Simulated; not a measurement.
Diatomics of Li, each in the spin that came lowest. The runs lack spin–orbit coupling (and relativity up to Kr), hold singlets restricted and are fitted on seven bond lengths.

Comparison levels: CCSD(T)/CBS(aug-cc-pVQZ, aug-cc-pV5Z) for LiF (2S+1 = 1); CCSD(T)/CBS(aug-cc-pVTZ, aug-cc-pVQZ) for LiC (2S+1 = 4); CCSD(T)/def2-QZVPP for LiO (2S+1 = 2), NaLi (2S+1 = 1), LiN (2S+1 = 3). Frozen inner cores. CBS: X⁻³ on the correlation energy. It has limits of its own.

Programs: the unnamed code. Each number belongs to the level named with it.

```tsv
system	CAM-B3LYP/def2-TZVPP	B2PLYP/def2-TZVPP	B3LYP/def2-TZVPP	CCSD/def2-TZVPP	comparison level
LiO (2S+1 = 2)	839	826	823	829	806
LiF (2S+1 = 1)	929	916	916	918	898
LiC (2S+1 = 4)	711	702	694	702	…
NaLi (2S+1 = 1)	266	253	252	251	253
LiN (2S+1 = 3)	701	682	674	680	…
```

**Question.** Values are the harmonic frequency ω_e in cm⁻¹. Some entries are withheld; supply them.

**Answer.** 
- LiN (2S+1 = 3), comparison level: 668
- LiC (2S+1 = 4), comparison level: 688

Coupled-cluster runs raised doubts (unstable or contaminated determinant, T1, other roots) for NaLi (2S+1 = 1).
